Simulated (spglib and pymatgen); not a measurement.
BaYCuSe3 structure problem

```yaml
crystal:
  lattice:
    - [2.09580, -7.07260, 0.00000]
    - [2.09580, 7.07260, 0.00000]
    - [0.00000, 0.00000, 10.70069]
  atoms:
    - { symbol: Ba, position: [0.25254, 0.74746, 0.25000] }
    - { symbol: Ba, position: [0.74746, 0.25254, 0.75000] }
    - { symbol: Y, position: [0.00000, 0.00000, 0.50000] }
    - { symbol: Y, position: [0.00000, 0.00000, 0.00000] }
    - { symbol: Cu, position: [0.53299, 0.46701, 0.25000] }
    - { symbol: Cu, position: [0.46701, 0.53299, 0.75000] }
    - { symbol: Se, position: [0.63395, 0.36605, 0.43948] }
    - { symbol: Se, position: [0.36605, 0.63395, 0.56052] }
    - { symbol: Se, position: [0.36605, 0.63395, 0.93948] }
    - { symbol: Se, position: [0.63395, 0.36605, 0.06052] }
    - { symbol: Se, position: [0.93142, 0.06858, 0.25000] }
    - { symbol: Se, position: [0.06858, 0.93142, 0.75000] }
```

Q: Give it as an XYZ file.

A: 
```xyz
12
Lattice="2.0958 -7.0726 0.0000 2.0958 7.0726 0.0000 0.0000 0.0000 10.7007" Properties=species:S:1:pos:R:3 pbc="T T T"
Ba     2.0958     3.5004     2.6752
Ba     2.0958    -3.5004     8.0255
Y      0.0000     0.0000     5.3503
Y      0.0000     0.0000     0.0000
Cu     2.0958    -0.4667     2.6752
Cu     2.0958     0.4667     8.0255
Se     2.0958    -1.8947     4.7027
Se     2.0958     1.8947     5.9980
Se     2.0958     1.8947    10.0531
Se     2.0958    -1.8947     0.6476
Se     2.0958    -6.1025     2.6752
Se     2.0958     6.1025     8.0255
```

Coordinates from mp-1101801 of the Materials Project (computed, not measured). (spglib and pymatgen; tolerance 0.01 Å.)
